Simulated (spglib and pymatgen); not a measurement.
The cell below is in an arbitrary setting: basis, origin, orientation and order of atoms are not standard.

```
CELL_PARAMETERS angstrom
      2.11698    -6.35094     7.34750
      0.00000     0.00000   -14.69499
      2.11698    -2.11698    -7.34750
ATOMIC_POSITIONS crystal
  Al 0.87210 0.71145 0.85039
  Al 0.37210 0.46145 0.35039
  Ce 0.87210 0.12795 0.85039
  Ce 0.37210 0.87795 0.35039
  Si 0.37210 0.29558 0.35039
  Si 0.87210 0.54558 0.85039
```

### Question
Reduce this cell to its standard setting and name the space group.

### Answer
Tetragonal, point group 4mm, Pearson symbol tI12; the primitive cell holds 6 atoms. Sites, in one of the equivalent choices of origin:

Space group I4₁md (No. 109); a = b = 4.2340 Å, c = 14.6950 Å, α = β = γ = 90.00°

```
atom  site  symmetry       x       y       z
----  ----  --------  ------  ------  ------
Ce      4a      2mm.  0.0000  0.0000  0.6680
Al      4a      2mm.  0.0000  0.0000  0.0845
Si      4a      2mm.  0.0000  0.0000  0.2504
```

Coordinates from mp-1206597 of the Materials Project (computed, not measured). (spglib and pymatgen; tolerance 0.01 Å.)
